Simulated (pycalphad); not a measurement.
All values are pycalphad results on the COST 507 light-alloy database (1999) (1 atm), not direct measurements. These are 1990s assessments: newer ones move some temperatures and phases. Amounts are mole fractions of atoms.

Problem. Give the equilibrium state of Zn-0.43Sn (at.%) at 137 °C.

Solution. hcp (Zn), fraction 0.996, with 0.01 Sn at.%; bct (Sn), fraction 0.004, with 99.59 Sn at.%.

Problem. Give the equilibrium state of Zn-0.43Sn (at.%) at 297 °C.

Solution. 
```
T = 570.00 K, P = 101325 Pa, N = 1 mol of atoms
G = -26318 J/mol, H = 7351 J/mol, S = 59.07 J/(mol K)  (SER reference)
chemical potentials (J/mol): Zn -26283, Sn -34469
phase             fraction      x(Zn)      x(Sn)
HCP_ZN              0.9955     0.9985     0.0015
LIQUID              0.0045     0.3617     0.6383
```

HCP_ZN is hcp (Zn).
